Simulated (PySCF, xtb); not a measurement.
CCl₂F₂, SMILES FC(F)(Cl)Cl (connectivity only; charge and spin as stated), charge +1, multiplicity 2.

Harmonic wavenumbers (cm⁻¹) from GFN2-xTB in xtb 6.7.1 at its own minimum, in rising order: 207, 245, 328, 341, 393, 559, 592, 1116, 1256.

### Question
What does PySCF 2.14.0 with B3LYP-D3(BJ)/def2-SVP give at its own minimum? (The exact figures need the calculation; the answer reports its results.)

### Answer
249, 275, 345, 408, 439, 637, 681, 1213, 1404. Paired by order, the mean absolute difference is 68 cm⁻¹ and the zero-point energies are 7.2 and 8.1 kcal/mol.
